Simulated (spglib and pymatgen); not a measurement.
An unreduced description of a crystal follows.

```cif
data_C8Ce8W4
_chemical_formula_sum 'C8 Ce8 W4'
_space_group_name_H-M_alt 'P 1'
_space_group_IT_number 1
_cell_length_a 11.90115
_cell_length_b 10.46854
_cell_length_c 11.90115
_cell_angle_alpha 151.597
_cell_angle_beta 39.309
_cell_angle_gamma 151.597
loop_
_space_group_symop_operation_xyz
  'x, y, z'
loop_
_atom_site_label
_atom_site_type_symbol
_atom_site_fract_x
_atom_site_fract_y
_atom_site_fract_z
_atom_site_occupancy
C1 C 0.28701 0.80623 0.16529 1
C2 C 0.78701 0.94992 0.16529 1
C3 C 0.28701 0.16254 0.66529 1
C4 C 0.28701 0.30623 0.16529 1
C5 C 0.78701 0.30623 0.66529 1
C6 C 0.78701 0.66254 0.16529 1
C7 C 0.78701 0.80623 0.66529 1
C8 C 0.28701 0.44992 0.66529 1
Ce1 Ce 0.10104 0.64965 0.85126 1
Ce2 Ce 0.97298 0.52159 0.35126 1
Ce3 Ce 0.10104 0.96281 0.85126 1
Ce4 Ce 0.47298 0.64965 0.47932 1
Ce5 Ce 0.60104 0.77771 0.97932 1
Ce6 Ce 0.97298 0.83475 0.35126 1
Ce7 Ce 0.47298 0.96281 0.47932 1
Ce8 Ce 0.60104 0.09087 0.97932 1
W1 W 0.60756 0.44733 0.98584 1
W2 W 0.96646 0.16513 0.34474 1
W3 W 0.46646 0.30623 0.48584 1
W4 W 0.10756 0.30623 0.84474 1
```

Task: Reduce this cell to its standard setting and name the space group.

Result: Tetragonal, point group 4/mmm, Pearson symbol tP20; the primitive cell holds 20 atoms. Sites, in one of the equivalent choices of origin:

Space group P4₂/mnm (No. 136); a = 5.661 Å, b = 5.661 Å, c = 10.469 Å, α = 90.00°, β = 90.00°, γ = 90.00°

```tsv
atom	site	symmetry	x	y	z
Ce	8j	..m	0.1860	0.1860	0.3434
W	4f	m.2m	0.8206	0.8206	0.0000
C	4e	2.mm	0.0000	0.0000	0.1437
C	4c	2/m..	0.0000	0.5000	0.0000
```

Structure: Materials Project mp-567492, relaxed with DFT. By spglib and pymatgen, symprec 0.01 Å.
